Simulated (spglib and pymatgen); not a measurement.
Space group P-6m2 (No. 187); a = b = 2.7573 Å, c = 4.3824 Å, α = β = 90.00°, γ = 120.00°

```csv
atom,site,symmetry,x,y,z
Re,1f,-6m2,0.6667,0.3333,0.5000
Os,1a,-6m2,0.0000,0.0000,0.0000
```

In a 2×2×2 supercell of the conventional cell, repeated periodically, the Os atom at (0.0000, 0.0000, 0.0000) of the first cell is removed; no atom relaxes.

Give the symmetry of the changed crystal and its independent sites.

Hexagonal, point group -6m2 (order 12, from 12), Pearson symbol hP15. Sites in one of the equivalent settings:

Space group P-6m2 (No. 187); a = b = 5.515 Å, c = 8.765 Å, α = β = 90.00°, γ = 120.00°

| atom | site | symmetry | x | y | z |
|---|---|---|---|---|---|
| Re | 6n | .m. | 0.3333 | 0.1667 | 0.2500 |
| Re | 2h | 3m. | 0.3333 | 0.6667 | 0.2500 |
| Os | 1b | -6m2 | 0.0000 | 0.0000 | 0.5000 |
| Os | 3j | mm2 | 0.0000 | 0.5000 | 0.0000 |
| Os | 3k | mm2 | 0.5000 | 0.5000 | 0.5000 |

The structure is the DFT-relaxed one (GGA, GGA+U or r2SCAN) of Materials Project entry mp-1219509. (spglib and pymatgen; tolerance 0.01 Å.)
